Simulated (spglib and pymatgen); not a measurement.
Er6Zn23Ge: one structure

This cell was written in a non-standard basis with a shifted origin.

```yaml
crystal:
  lattice:
    - [13.93530, 2.00649, -6.77822]
    - [-8.58508, -2.73541, -0.44892]
    - [-12.02713, 6.79527, 7.30309]
  atoms:
    - { symbol: Er, position: [0.09877, 0.65259, 0.35258] }
    - { symbol: Er, position: [0.66785, 0.65259, 0.92166] }
    - { symbol: Er, position: [0.66785, 0.22167, 0.35258] }
    - { symbol: Er, position: [0.23693, 0.79075, 0.92166] }
    - { symbol: Er, position: [0.09877, 0.08351, 0.35258] }
    - { symbol: Er, position: [0.23693, 0.22167, 0.92166] }
    - { symbol: Ge, position: [0.66785, 0.43713, 0.13712] }
    - { symbol: Zn, position: [0.66785, 0.43713, 0.63712] }
    - { symbol: Zn, position: [0.66785, 0.93713, 0.63712] }
    - { symbol: Zn, position: [0.34185, 0.94263, 0.64262] }
    - { symbol: Zn, position: [0.66785, 0.06268, 0.76267] }
    - { symbol: Zn, position: [0.16785, 0.93713, 0.63712] }
    - { symbol: Zn, position: [0.66785, 0.60563, 0.30562] }
    - { symbol: Zn, position: [0.66785, 0.31378, 0.51157] }
    - { symbol: Zn, position: [0.16785, 0.43713, 0.63712] }
    - { symbol: Zn, position: [0.16785, 0.93713, 0.13712] }
    - { symbol: Zn, position: [0.66785, 0.56048, 0.76267] }
    - { symbol: Zn, position: [0.66785, 0.94263, 0.96862] }
    - { symbol: Zn, position: [0.99385, 0.93163, 0.63162] }
    - { symbol: Zn, position: [0.66785, 0.93713, 0.13712] }
    - { symbol: Zn, position: [0.99385, 0.59463, 0.96862] }
    - { symbol: Zn, position: [0.34185, 0.27963, 0.30562] }
    - { symbol: Zn, position: [0.17005, 0.31378, 0.01377] }
    - { symbol: Zn, position: [0.66785, 0.93163, 0.30562] }
    - { symbol: Zn, position: [0.16565, 0.56048, 0.26047] }
    - { symbol: Zn, position: [0.17005, 0.56488, 0.76267] }
    - { symbol: Zn, position: [0.16785, 0.43713, 0.13712] }
    - { symbol: Zn, position: [0.16565, 0.30938, 0.51157] }
    - { symbol: Zn, position: [0.66785, 0.81158, 0.51157] }
    - { symbol: Zn, position: [0.66785, 0.26863, 0.96862] }
```

Task: Reduce this cell to its standard setting and name the space group.

Result: Cubic, point group m-3m, Pearson symbol cF120; the primitive cell holds 30 atoms. Sites, in one of the equivalent choices of origin:

Space group Fm-3m (No. 225); a = b = c = 12.758 Å, α = β = γ = 90.00°

```
atom  site  symmetry       x       y       z
----  ----  --------  ------  ------  ------
Er     24e      4m.m  0.0000  0.0000  0.2845
Zn     32f       .3m  0.1255  0.1255  0.1255
Zn     24d      m.mm  0.0000  0.2500  0.2500
Zn      4a      m-3m  0.0000  0.0000  0.0000
Zn     32f       .3m  0.3315  0.3315  0.3315
Ge      4b      m-3m  0.5000  0.5000  0.5000
```

The structure is the DFT-relaxed one (GGA, GGA+U or r2SCAN) of Materials Project entry mp-1192426. Analysis: spglib and pymatgen, 0.01 Å.
